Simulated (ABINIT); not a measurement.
## Short convergence ladders for TiAl (P4mm, 2 atoms in the cell)

```xyz
2
Lattice="2.8441 0.0000 0.0000 0.0000 2.8441 0.0000 0.0000 0.0000 4.0903" Properties=species:S:1:pos:R:3 pbc="T T T"
Ti     0.0000     0.0000     0.0500
Al     1.4221     1.4221     2.0452
```

Base method: PBE, norm-conserving pseudopotentials (PseudoDojo nc-sr-05 PBE standard) (plane waves; ABINIT).

Base settings: pseudos = [Ti.upf, Al.upf]; ecut = 42 Ha; ixc = 11; occopt = 7; tsmear = 0.1 eV; ngkpt = 4 4 3; nshiftk = 1; shiftk = 0 0 0; potentials = PseudoDojo nc-sr-05 PBE standard; nband = 13.

The count of work is k-points × plane waves × bands × iterations; it is no time. Core times come from one kind of shared machine, to one figure; runs under 30 s give none.

**The cutoff for other potential files**

Level: DFT, PBE, plane waves, PAW (JTH v2.0 PBE PAW).

In this ladder: pseudos = [Ti.GGA_PBE-JTH.xml, Al.GGA_PBE-JTH.xml]; potentials = JTH v2.0 PBE PAW; pawxcdev = 0. Moved along: pawecutdg.

The second cell is the first with its lattice scaled by 0.98.

The mesh stays at the base's, so the ladder's end is converged at best in this setting alone.

```tsv
ecut	free energy less the last step's (meV/atom)	energy of the compressed cell less the first (meV/atom)	count of work / last
14 Ha	6.20	10.67	0.067
16 Ha	5.52	10.44	0.088
21 Ha	3.61	10.35	0.12
26 Ha	3.23	10.32	0.17
30 Ha	1.85	10.36	0.21
36 Ha	0.96	10.33	0.34
45 Ha	0.42	10.33	0.47
60 Ha	0.00	10.32	1.0
```

Coarsest ecut that holds the energy of the compressed cell less the first within 0.2 meV/atom of the last step, with all finer ones: 16 Ha, at 0.088 of the last step's count of work; the step before is off by 0.34 meV/atom.

Coarsest ecut that holds the free energy within 2 meV/atom of the last step, with all finer ones: 30 Ha, at 0.21 of the last step's count of work; the step before is off by 3.2 meV/atom.

The energy difference between the two cells stays within 1 meV/atom of the last step's from 14 Ha on, the total only from 36 Ha on: much of the error is common to both cells and cancels.

Two neighbours can agree and both be off: 14 Ha and 16 Ha differ by 0.69 meV/atom in the free energy, yet lie about 5.5 meV/atom from the last step.

**The cutoff for other potential files**

Level: DFT, PBE, plane waves, norm-conserving pseudopotentials (PseudoDojo nc-sr-05 PBE stringent).

In this ladder: potentials = PseudoDojo nc-sr-05 PBE stringent.

The second cell is the first with its lattice scaled by 0.98.

The mesh stays at the base's, so the ladder's end is converged at best in this setting alone.

| ecut | free energy less the last step's (meV/atom) | energy of the compressed cell less the first (meV/atom) | pressure (GPa) | largest difference of a force vector from the last step's (eV/Å) | count of work / last |
|---|---|---|---|---|---|
| 19 Ha | 1717.09 | 13.10 | -57.34 | 0.024 | 0.092 |
| 23 Ha | 564.15 | 6.29 | -27.52 | 0.002 | 0.12 |
| 29 Ha | 71.00 | 7.43 | -7.35 | 0.002 | 0.17 |
| 36 Ha | 3.03 | 8.85 | -2.34 | 0.000 | 0.26 |
| 42 Ha | 0.72 | 8.84 | -2.02 | 0.000 | 0.33 |
| 50 Ha | 0.58 | 8.83 | -2.02 | 0.000 | 0.46 |
| 63 Ha | 0.32 | 8.81 | -2.02 | 0.000 | 0.60 |
| 84 Ha | 0.00 | 8.79 | -2.03 | 0.000 | 1.0 |

Coarsest ecut that holds the free energy within 2 meV/atom of the last step, with all finer ones: 42 Ha, at 0.33 of the last step's count of work; the step before is off by 3.0 meV/atom.

Coarsest ecut that holds the forces within 0.005 eV/Å of the last step, with all finer ones: 23 Ha, at 0.12 of the last step's count of work; the step before is off by 0.024 eV/Å.

Coarsest ecut that holds the energy of the compressed cell less the first within 0.5 meV/atom of the last step, with all finer ones: 36 Ha, at 0.26 of the last step's count of work; the step before is off by 1.4 meV/atom.

The energy difference between the two cells stays within 1 meV/atom of the last step's from 36 Ha on, the total only from 42 Ha on: much of the error is common to both cells and cancels.

At the lowest cutoff the pressure lies 55.3 GPa under the last step's, the usual sign of Pulay stress in an incomplete plane-wave basis.

**The relaxed cell against the cutoff**

On TiAl (P4/mmm, 2 atoms in the cell): atoms on their sites.

In this ladder: ionmov = 2; ntime = 40; tolmxf = 0.0002 Ha/bohr; optcell = 2; dilatmx = 1.08; ecutsm = 0.5 Ha.

The mesh stays at the base's, so the ladder's end is converged at best in this setting alone.

```csv
ecut,relaxed volume (Å³/atom),relaxation steps,core time / last (rough)
21 Ha,16.133,11,0.2
25 Ha,16.157,7,0.2
36 Ha,16.178,9,0.3
42 Ha,16.180,8,0.4
50 Ha,16.180,8,0.6
63 Ha,16.179,8,0.8
84 Ha,16.179,8,1
```

Coarsest ecut that holds the relaxed volume within 0.032 Å³/atom of the last step, with all finer ones: 25 Ha, at about 0.2 of the last step's time; the step before is off by 0.046 Å³/atom.

At the lowest cutoff the cell relaxes to a volume 0.3 % smaller than at the highest.

On the base run: the starting cell has typed, rounded lattice constants, without a prior relaxation at this level. Its lattice was rescaled by up to half a per cent. One atom was moved a little off its site on purpose. Spin polarisation is off. Without a gap this mesh is coarse (it stands for a supercell whose shortest vector is 11 Å).
